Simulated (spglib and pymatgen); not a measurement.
# RuBr₃ in P6₃/mcm

Space group P6₃/mcm (No. 193); a = b = 6.649 Å, c = 5.871 Å, α = β = 90.00°, γ = 120.00°

```json
[
 {"atom": "Ru", "site": "2b", "symmetry": "-3.m", "x": "0.0000", "y": "0.0000", "z": "0.0000"},
 {"atom": "Br", "site": "6g", "symmetry": "m2m", "x": "0.3046", "y": "0.3046", "z": "0.7500"}
]
```

Expand the sites to the full conventional cell.

8 atoms, in fractional coordinates:

```json
[
 {"atom": "Ru", "x": "0.0000", "y": "0.0000", "z": "0.0000"},
 {"atom": "Ru", "x": "0.0000", "y": "0.0000", "z": "0.5000"},
 {"atom": "Br", "x": "0.0000", "y": "0.3046", "z": "0.2500"},
 {"atom": "Br", "x": "0.0000", "y": "0.6954", "z": "0.7500"},
 {"atom": "Br", "x": "0.3046", "y": "0.0000", "z": "0.2500"},
 {"atom": "Br", "x": "0.3046", "y": "0.3046", "z": "0.7500"},
 {"atom": "Br", "x": "0.6954", "y": "0.0000", "z": "0.7500"},
 {"atom": "Br", "x": "0.6954", "y": "0.6954", "z": "0.2500"}
]
```

Coordinates from mp-22892 of the Materials Project (computed, not measured). (spglib and pymatgen; tolerance 0.01 Å.)
